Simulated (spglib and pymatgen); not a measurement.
**KCrF₃ in I4/mcm**

Space group I4/mcm (No. 140); a = b = 5.999 Å, c = 8.048 Å, α = β = γ = 90.00°

```csv
atom,site,symmetry,x,y,z
K,4a,422,0.0000,0.0000,0.2500
Cr,4d,m.mm,0.0000,0.5000,0.0000
F,8h,m.2m,0.2672,0.2328,0.0000
F,4b,-42m,0.0000,0.5000,0.2500
```

Problem. Do the factor-group analysis of the Γ-point phonons.

Solution. Point group 4/mmm, 10 atoms in the primitive cell, 30 modes. Γ = A1g + 2A2g + B1g + 2B2g + 3Eg + 4A2u + 2B1u + 6Eu. Acoustic: A2u + Eu. IR active: 3A2u + 5Eu. Raman active: A1g + B1g + 2B2g + 3Eg. Silent: 2A2g + 2B1u. (Labels as in phonopy's character tables, standard setting.)

Problem. Can this crystal be polar, piezoelectric or chiral, and how many independent tensor components has it?

Solution. 
| Item | Result |
|---|---|
| Point group | 4/mmm |
| Centre of inversion | yes |
| Chiral (Sohncke) group | no |
| Spontaneous polarisation | forbidden |
| Dielectric tensor | 2 independent; non-zero ε11, ε22, ε33 |
| Piezoelectric tensor | all zero |
| Elastic tensor | 6 independent; non-zero C11, C12, C13, C22, C23, C33, C44, C55, C66 |

(Cartesian frame: a along x, b in the xy plane; Voigt indices.)

Coordinates from mp-1180767 of the Materials Project (computed, not measured). (spglib and pymatgen; tolerance 0.01 Å.)
